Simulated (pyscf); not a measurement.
PySCF, gas phase, ωB97X-D3(BJ)/def2-SVP geometries.

Q: What are the homolytic bond dissociation enthalpies (298 K) of Cl–GeH₂–GeH₃ at ωB97M-D3(BJ)/def2-TZVP, weakest first?

A: Ge–Ge to Cl–GeH₂• + GeH₃•: 66.5 kcal/mol; Ge–H to Cl–GeH•–GeH₃ + H•: 79.8 kcal/mol; Ge–H to Cl–GeH₂–GeH₂• + H•: 81.7 kcal/mol; Cl–Ge to Cl• + •H₂Ge–GeH₃: 94.6 kcal/mol. Ring and multiple bonds, and those that leave no two simple radicals, are not listed. Other isomers of •H₂Ge–GeH₃, Cl–GeH•–GeH₃, Cl–GeH₂–GeH₂• were not searched in full and may lie lower. Left out: the spin-orbit lowering of Cl. Elements up to Kr have no core potential and no relativistic terms here.
